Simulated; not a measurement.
## Converging the plane-wave cutoff: Sr₃BiN (P4mm, 5 atoms in the cell)

```
Sr3BiN
1.0
    5.20876     0.00000     0.00000
    0.00000     5.20876     0.00000
    0.00000     0.00000     5.20876
Sr Bi N
3 1 1
Direct
  0.50000   0.50000   0.00960
  0.00000   0.50000   0.50000
  0.50000   0.00000   0.50000
  0.00000   0.00000   0.00000
  0.50000   0.50000   0.50000
```

Method of the run: PBEsol, default PAW files made with PBE (plane waves).

Base settings: basis.ecutwfc = 30.9 Ry; kpoints.mp_grid.grid = 5 5 5; hamiltonian.xc = pbesol; hamiltonian.pseudopotentials = {kind: paw} (the program's default PAW files); scf.occupations.method = fermi_dirac; scf.occupations.width = 0.0007 Ry.

The second cell is the first with its lattice scaled by 0.98.

The mesh stays at the base's, so the ladder's end is converged at best in this setting alone.

The first pressure column holds the program's estimate of the finite-basis (Pulay) stress, which hides part of the cutoff error; the other is without it.

Only quantities that move along the ladder and can be compared are tabulated.

The count of work is k-points × plane waves × bands × iterations; it is no time. 

The starting cell comes from a database of computed structures (which also holds hypothetical and non-ambient phases and stackings), without a prior relaxation at this level. Its lattice was rescaled by up to half a per cent. One atom was moved a little off its site on purpose.

| basis.ecutwfc | free energy less the last step's (meV/atom) | energy of the compressed cell less the first (meV/atom) | pressure (GPa) | pressure without the Pulay estimate (GPa) | largest difference of a force vector from the last step's (eV/Å) | count of work / last |
|---|---|---|---|---|---|---|
| 10.7 Ry | 19666.45 | -254.20 | -0.29 | -396.50 | 0.101 | 0.073 |
| 12.5 Ry | 8001.33 | 21.43 | -2.97 | -189.76 | 0.099 | 0.081 |
| 14 Ry | 3785.31 | 32.46 | -0.78 | -99.39 | 0.077 | 0.093 |
| 15.4 Ry | 1926.18 | 0.69 | -0.03 | -55.29 | 0.009 | 0.091 |
| 16.9 Ry | 910.27 | 11.38 | -0.03 | -29.01 | 0.033 | 0.11 |
| 18.4 Ry | 432.65 | 9.59 | -0.49 | -15.50 | 0.038 | 0.13 |
| 21.7 Ry | 86.85 | 4.16 | -1.07 | -4.36 | 0.003 | 0.14 |
| 24.6 Ry | 23.62 | 4.55 | -0.98 | -1.96 | 0.004 | 0.19 |
| 27.9 Ry | 5.52 | 4.80 | -0.96 | -1.21 | 0.002 | 0.23 |
| 30.9 Ry | 1.48 | 4.84 | -0.96 | -1.04 | 0.000 | 0.27 |
| 33.8 Ry | 0.44 | 4.82 | -0.96 | -0.98 | 0.000 | 0.30 |
| 37.1 Ry | 0.21 | 4.81 | -0.96 | -0.97 | 0.000 | 0.36 |
| 41.5 Ry | 0.16 | 4.80 | -0.96 | -0.97 | 0.000 | 0.42 |
| 46.3 Ry | 0.11 | 4.80 | -0.96 | -0.97 | 0.000 | 0.48 |
| 54 Ry | 0.08 | 4.80 | -0.96 | -0.97 | 0.000 | 0.62 |
| 61.7 Ry | 0.05 | 4.80 | -0.96 | -0.97 | 0.000 | 0.75 |
| 74.2 Ry | 0.00 | 4.80 | -0.96 | -0.97 | 0.000 | 1.0 |

Coarsest basis.ecutwfc that holds the forces within 0.02 eV/Å of the last step, with all finer ones: 21.7 Ry, at 0.14 of the last step's count of work; the step before is off by 0.038 eV/Å.

Coarsest basis.ecutwfc that holds the pressure without the Pulay estimate within 0.5 GPa of the last step, with all finer ones: 27.9 Ry, at 0.23 of the last step's count of work; the step before is off by 0.99 GPa.

Coarsest basis.ecutwfc that holds the free energy within 2 meV/atom of the last step, with all finer ones: 30.9 Ry, at 0.27 of the last step's count of work; the step before is off by 5.5 meV/atom.

The energy difference between the two cells stays within 1 meV/atom of the last step's from 21.7 Ry on, the total only from 33.8 Ry on: much of the error is common to both cells and cancels.

At the lowest cutoff the pressure without the Pulay estimate lies 396 GPa under the last step's, the usual sign of Pulay stress in an incomplete plane-wave basis.

Keys are those of the program.
